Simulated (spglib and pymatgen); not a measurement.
## Ca(B$_{2}$Pt$_{3}$)$_{2}$: a form to analyse

A powder of Ca(B2Pt3)2 is trigonal.

Simulated powder pattern, Cu Kα1, λ = 1.54056 Å (kinematic, ideal powder, no thermal factors, no anomalous dispersion; the 18 strongest lines at most, above 1 %, up to 2θ = 90°):

```csv
2θ (°),I/Imax (%)
16.73,57
23.77,10.0
29.18,8.1
33.82,100
33.91,31
38.03,21
45.27,8.1
45.33,11
48.60,13
48.65,66
54.78,9.9
57.74,11
60.51,17
71.16,8.9
71.20,17
81.17,9.9
81.20,11
81.34,18
```

Question: What lattice and cell parameters give these lines?

Answer: Centring P, a = 6.1150 Å, b = 6.1150 Å, c = 5.2835 Å, α = 90.00°, β = 90.00°, γ = 120.00°. Lines: 16.73° (1 0 -1 0), 23.77° (0 1 -1 1)+(1 0 -1 1), 29.18° (1 1 -2 0), 33.82° (2 0 -2 0), 33.91° (0002), 38.03° (1 0 -1 2)+(0 1 -1 2), 45.27° (2 1 -3 0), 45.33° (1 1 -2 2), 48.60° (2 1 -3 1)+(1 2 -3 1), 48.65° (2 0 -2 2)+(0 2 -2 2), 54.78° (0 3 -3 1)+(3 0 -3 1), 57.74° (1 2 -3 2)+(2 1 -3 2), 60.51° (2 2 -4 0), 71.16° (4 0 -4 0), 71.20° (2 2 -4 2), 81.17° (2 3 -5 1)+(3 2 -5 1), 81.20° (0 4 -4 2)+(4 0 -4 2), 81.34° (2 0 -2 4)+(0 2 -2 4). The structure behind the pattern has space group P-3m1 (No. 164); the lines alone need not fix it.

The structure is the DFT-relaxed one (GGA, GGA+U or r2SCAN) of Materials Project entry mp-1227448. Worked out with spglib and pymatgen to 0.01 Å.
